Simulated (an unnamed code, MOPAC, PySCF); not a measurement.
Potential energy curve for NaH, singlet.

Methods: PM7, restricted, heats of formation (MOPAC); RMP2/3-21G = restricted MP2 (frozen core)/3-21G run with PySCF 2.14.0; UKS-BP86/6-31G* = unrestricted BP86/6-31G*, spherical d run with PySCF; FCI = full CI/cc-pVDZ, frozen core in the unnamed code.

Energies relative to the lowest point of each curve near equilibrium, in kcal/mol; the last columns give the difference from FCI:

```csv
R / Å,PM7,RMP2/3-21G,UKS-BP86/6-31G*,FCI,PM7 − FCI,RMP2/3-21G − FCI,UKS-BP86/6-31G* − FCI
1.42,1.6,24.3,21.9,24.0,-22.5,0.3,-2.2
1.51,0.0,15.0,12.9,14.3,-14.3,0.6,-1.4
1.64,2.6,6.3,4.9,5.7,-3.1,0.6,-0.8
1.68,4.3,4.6,3.4,4.0,0.3,0.6,-0.6
1.77,9.3,1.8,1.1,1.4,7.9,0.4,-0.4
1.83,13.4,0.7,0.3,0.5,12.9,0.2,-0.2
1.89,17.8,0.1,0.0,0.0,17.8,0.1,0.0
1.94,21.8,0.0,0.1,0.0,21.8,0.0,0.1
2.00,26.7,0.2,0.5,0.3,26.5,-0.1,0.2
2.08,33.6,0.9,1.4,1.0,32.6,-0.2,0.4
2.20,44.1,2.7,3.5,2.9,41.2,-0.2,0.6
2.39,60.4,6.9,7.8,6.9,53.5,0.0,0.9
2.58,75.5,12.1,12.7,11.5,64.0,0.6,1.2
2.86,94.7,20.3,20.1,18.4,76.3,1.9,1.7
3.09,107.6,27.0,25.6,23.5,84.1,3.5,2.1
3.48,124.9,37.5,32.8,30.5,94.4,7.1,2.3
3.78,130.0,44.5,36.7,34.1,95.9,10.5,2.6
4.14,134.9,51.5,40.0,36.7,98.3,14.8,3.3
4.63,140.3,58.3,42.9,38.3,102.0,19.9,4.6
5.17,145.0,62.0,44.7,39.0,106.0,23.0,5.7
5.63,148.3,61.8,45.6,39.2,109.1,22.6,6.4
6.59,153.8,52.4,46.3,39.3,114.5,13.1,7.0
7.67,—,34.1,46.4,39.3,—,-5.2,7.1
```

PM7 is furthest from FCI at 6.59 (114.5 kcal/mol, above); its mean absolute difference over the points is 54.5 kcal/mol.

RMP2/3-21G is furthest from FCI at 5.17 (23.0 kcal/mol, above); its mean absolute difference over the points is 5.5 kcal/mol.

UKS-BP86/6-31G* is furthest from FCI at 7.67 (7.1 kcal/mol, above); its mean absolute difference over the points is 2.3 kcal/mol.

Dashes: no converged value, or the column stops at the first point that the program doubted or that broke a chosen test of continuity, which isn't proof of a fault.

The restricted form behind PM7, RMP2/3-21G keeps the bonding electrons paired and can't separate into open-shell fragments. The unrestricted determinant behind UKS-BP86/6-31G* is spin-contaminated at 3.09 to 7.67 Å (<S²> up to 1.0, against 0.00 for a pure singlet).
